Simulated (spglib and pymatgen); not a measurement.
# TcRh3 in P6₃/mmc

```cif
data_Rh6Tc2
_chemical_formula_sum 'Tc2 Rh6'
_space_group_name_H-M_alt 'P63/mmc'
_space_group_IT_number 194
_space_group_name_Hall '-P 6c 2c'
_cell_length_a 5.43463
_cell_length_b 5.43463
_cell_length_c 4.32068
_cell_angle_alpha 90.000
_cell_angle_beta 90.000
_cell_angle_gamma 120.000
loop_
_atom_site_label
_atom_site_type_symbol
_atom_site_symmetry_multiplicity
_atom_site_Wyckoff_symbol
_atom_site_fract_x
_atom_site_fract_y
_atom_site_fract_z
_atom_site_occupancy
Tc1 Tc 2 d 0.66667 0.33333 0.25000 1
Rh1 Rh 6 h 0.16838 0.33677 0.25000 1
```

Q: What layers does a cut along (100) meet, and what is the surface unit cell?

A: Surface mesh 4.321 Å × 5.435 Å, angle 90.0°, area 23.48 Å². The stacking repeats (up to a lateral shift) every 4.707 Å. Layers (atoms within 0.1 Å grouped), per mesh:

| layer | height (Å) | atoms | gap to next (Å) |
|---|---|---|---|
| 1 | 0.00 | Rh2 | 0.78 |
| 2 | 0.78 | Tc Rh | 1.55 |
| 3 | 2.34 | Rh Tc | 0.78 |
| 4 | 3.12 | Rh2 | 1.59 |

The structure is the DFT-relaxed one (GGA, GGA+U or r2SCAN) of Materials Project entry mp-867352. By spglib and pymatgen, symprec 0.01 Å.
